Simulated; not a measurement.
Output of an unnamed-code run (abridged):

```
WARN basis.ecutwfc = 420 eV, the default
WARN dft: RAYON_NUM_THREADS=1 ignored (pool sized by the plan → 1); use --threads N
Pseudopotentials: kind: paw
Pseudopotential: Zr, paw, valence charge 12
Pseudopotential: Fe, paw, valence charge 16
Pseudopotential: Co, paw, valence charge 17
Crystal: 6 atoms, lattice volume = 112.343 Å³
Basis set: ecut = 420 eV, 2193 PW (Γ), exchange–correlation on 72×72×72 points (8 copies of the dense FFT grid, shifted against one another)
Bands: 53, of which v1, the nominal top of the filled ones, is band 41 counted from 1 (40 counted from 0)
Symmetry: 1 space group operations
Space group: P1 (ITA 1), of the structure as read, at distance tolerance 4.8e-5 Å
Magnetic group: BNS 1.1 (UNI 1), of the structure as read, at distance tolerance 4.8e-5 Å
k-points: 36 of 64 (time reversal used)
PAW frozen core: Zr, regenerated for the run's functional, and the local potential with it
PAW frozen core: Fe, regenerated for the run's functional, and the local potential with it
PAW frozen core: Co, regenerated for the run's functional, and the local potential with it
Initial density: superposition of atomic densities (chi_scale 0.1, normalization cell)
Starting moments: Σ|m| = 7 μB on 2 of 6 sites
Initial wavefunctions: pseudopotential atomic-orbital guess
Eigensolver: davidson
Functional: x = pbesol(κ = 0.804, μ = 0.12345679012345678), c = pbesol(β = 0.046)
SCF iter   1: F=—  HF=-26059.833288 eV  |F-HF|=—  |Δ(HF+E_count)|=         —  Δρ=1.64e-1 (↑1.64e-1 ↓1.29e-1)  dr2=4.32e0  dr2_m=2.16e1  M=0.860 μB ∫|m|=2.047 μB  β_m=0.30  ethr=3.10e-3  ⟨swp⟩=5.1  Hψ=12251  notcnv=0
Mixer restart at iter 1: flushing history
all-band conjugate gradients solve this SCF's bands
preconditioner: auto → Kerker (q_TF=auto, 2.584 Å⁻¹)
spin=Collinear: Kerker preconditioning applied to the charge; magnetization (m = ρ↑ − ρ↓) channel mixes plain (no charge-response kernel on spin).
SCF iter   2: F=—  HF=-26057.453685 eV  |F-HF|=—  |Δ(HF+E_count)|=    2.38e0  Δρ=1.16e-1 (↑9.92e-2 ↓1.16e-1)  dr2=4.01e0  dr2_m=1.16e1  M=0.763 μB ∫|m|=1.815 μB  β_m=0.65  ethr=3.10e-3  ⟨swp⟩=2.0  Hψ=5467  notcnv=0  defer=327
   [... lines left out ...]
SCF iter  21: F=—  HF=-26057.694754 eV  |F-HF|=—  |Δ(HF+E_count)|=   9.24e-9  S|Δr|=    0.00e0  Δρ=4.93e-6 (↑4.93e-6 ↓4.71e-6)  dr2=9.66e-8  dr2_m=3.69e-10  M=0.000 μB ∫|m|=0.000 μB  β_m=0.72  ethr=1.23e-10  ⟨swp⟩=8.9  Hψ=14489  notcnv=0
SCF iter  22: F=—  HF=-26057.694754 eV  |F-HF|=—  |Δ(HF+E_count)|=   2.71e-9  S|Δr|=    0.00e0  Δρ=3.75e-6 (↑3.75e-6 ↓3.33e-6)  dr2=5.65e-8  dr2_m=2.47e-10  M=0.000 μB ∫|m|=0.000 μB  β_m=0.78  ethr=1.19e-10  ⟨swp⟩=2.5  Hψ=7796  notcnv=0
SCF iter  23: F=—  HF=-26057.694754 eV  |F-HF|=—  |Δ(HF+E_count)|=   2.13e-9  S|Δr|=    0.00e0  Δρ=9.88e-7 (↑6.97e-7 ↓9.88e-7)  dr2=2.25e-9  dr2_m=2.08e-10  M=0.000 μB ∫|m|=0.000 μB  β_m=0.89  ethr=6.98e-11  ⟨swp⟩=2.5  Hψ=7152  notcnv=0
SCF iter  24: F=-26057.694754 eV  HF=-26057.694754 eV  |F-HF|=5.82e-11  |Δ(HF+E_count)|=  6.91e-11  S|Δr|=    0.00e0  Δρ=2.90e-7 (↑1.67e-7 ↓2.90e-7)  dr2=7.15e-11  dr2_m=4.20e-11  M=0.000 μB ∫|m|=0.000 μB  ethr=2.78e-12  ⟨swp⟩=2.0  Hψ=6977  notcnv=0
SCF 1 converged in 24 iterations: F = -26057.694754 eV  dr2 = 7.15e-11
WARN: the starting moments were not kept: the SCF closed with an absolute magnetisation of 3.5e-5 μB, where they sum to 7 μB in size (2 sites) …
Stability not checked (fill_not_monotonic)
SCF converged after 24 iterations
Magnetization: 0.0000 μB (40.5000 up, 40.5000 down)
Absolute magnetization: 0.0000 μB (∫|ρ↑−ρ↓|, with the PAW one-centre terms)
Spin contamination: 0.0000 ħ² per cell (⟨S²⟩ above its minimum at these occupations)
Per-site moments (μB) at R_I (Å): [(-1.5599590881002478e-7, 1.112563076339291), (-1.4080007253534485e-6, 1.0970769640300657), (-6.747590620204265e-7, 1.0877104372914357), (-1.4126186472079172e-6, 1.0766843386296594), (2.0369203024700534e-5, [...]
Free energy (F): -26057.694754 eV
Harris-Foulkes:  -26057.694754 eV  (|F-HF|=5.82e-11)
Internal energy: -26057.687251 eV  (E = F + TS)
E sigma→0 (E₀):  -26057.692878 eV
Entropy (-TS):   -0.007503 eV (-1.250 meV/atom)
Fermi energy:    14.978607 eV
Step filling:    the computed levels leave a gap of 0.0000 eV = 0.0 smearing widths
--- Per-component energies (eV) ---
  E_band       = -897.077973
  E_kinetic    = 1893.630616
  E_local      = -9019.481391  (includes V_loc(G=0)·N_el)
   [... lines left out ...]
  max |Σ_I F_I| component: 8.39e-7 eV/Å
--- Stress (GPa, compression-positive) ---
       -4.707226       0.014995       0.543789
        0.014995      -4.582086      -0.000445
        0.543789      -0.000445      -4.681787
  P = ⅓ Tr σ = -4.6570 GPa (-46.570 kbar)
  The stress holds the Pulay correction. Without it, at fixed plane waves, as pw.x and ABINIT print it: P = -4.6852 GPa
--- Band table (eV; the first three rows and the last of 72) ---
  k-point 0 ↑: bands = ["-79.4959", "-71.2609", "-42.9436", "-42.9262", "-42.9116", "-37.5106", "-37.5060", "-37.4299", "-33.5015", "-33.4022", "-33.3558", "-33.3543", "-11.8682", "-11.8077", "-11.7732", "-11.7168", "-11.6857", "-11.6183", [...]
  k-point 1 ↑: bands = ["-79.4959", "-71.2609", "-42.9437", "-42.9263", "-42.9117", "-37.5114", "-37.5060", "-37.4303", "-33.4823", "-33.4097", "-33.3653", "-33.3538", "-11.8363", "-11.8059", "-11.7869", "-11.6886", "-11.6797", "-11.5466", [...]
  k-point 2 ↑: bands = ["-79.4959", "-71.2609", "-42.9437", "-42.9264", "-42.9117", "-37.5122", "-37.5060", "-37.4306", "-33.4506", "-33.4278", "-33.3768", "-33.3530", "-11.8334", "-11.8133", "-11.6726", "-11.6385", "-11.6229", "-11.6059", [...]
  k-point 35 ↓: bands = ["-79.4959", "-71.2609", "-42.9438", "-42.9265", "-42.9118", "-37.5122", "-37.5075", "-37.4313", "-33.4307", "-33.4236", "-33.4028", "-33.3451", "-11.9686", "-11.8802", "-11.8019", "-11.6996", "-11.6491", "-11.6171", [...]
```

The structure:

```
CELL_PARAMETERS angstrom
     -3.14394     3.14394     2.84142
      3.14394    -3.14394     2.84142
      3.14394     3.14394    -2.84142
ATOMIC_POSITIONS crystal
  Zr 0.92703 0.43611 0.86178
  Zr 0.42744 0.55529 0.49780
  Zr 0.56915 0.06102 0.14142
  Zr 0.06292 0.92929 0.49018
  Fe 0.50885 0.51091 0.01606
  Co 0.00461 0.00739 0.99276
```
Moments meant for the start (each program seeds them in its own way; μB, in the order of the atoms Zr Zr Zr Zr Fe Co): 0.0 0.0 0.0 0.0 4.0 3.0.

**Question.** Reconstruct the input of this run.

**Answer.** Other spellings and defaults could give the same log, and not every line can be read from it. The input that was run (DFT, PBEsol, plane waves, PAW files made with PBE):

Input for the unnamed code:
```yaml
crystal:
  lattice:
    - [-3.143945, 3.143945, 2.841420]
    - [3.143945, -3.143945, 2.841420]
    - [3.143945, 3.143945, -2.841420]
  atoms:
    - { symbol: Zr, position: [0.927028, 0.436110, 0.861778] }
    - { symbol: Zr, position: [0.427439, 0.555285, 0.497798] }
    - { symbol: Zr, position: [0.569146, 0.061020, 0.141422] }
    - { symbol: Zr, position: [0.062924, 0.929290, 0.490182] }
    - { symbol: Fe, position: [0.508849, 0.510907, 0.016060], spin: 4.0 }
    - { symbol: Co, position: [0.004613, 0.007387, -0.007238], spin: 3.0 }
kpoints:
  mp_grid: { grid: [4, 4, 4] }
hamiltonian:
  xc: pbesol
  pseudopotentials: { paw: { folder: ./paw }, kind: paw }
magnetization:
  spin_polarized: true
scf:
  occupations: { method: methfessel_paxton, width: 0.136 }
output:
  forces: true
  eigenvalues: true
  stress: true
```

The starting cell comes from a database of computed structures (which also holds hypothetical and non-ambient phases and stackings), without a prior relaxation at this level. Its atoms were displaced at random from the sites of space group no. 97. The starting moments vanished: the run ended non-magnetic, which need not be the lowest state. The program warned that a starting moment was not kept. With a pressure of about -5 GPa the cell is away from its equilibrium volume at this level. The unnamed code's pressure includes its estimate of the finite-basis (Pulay) stress.

The unnamed code is a quantum-chemistry and plane-wave program.
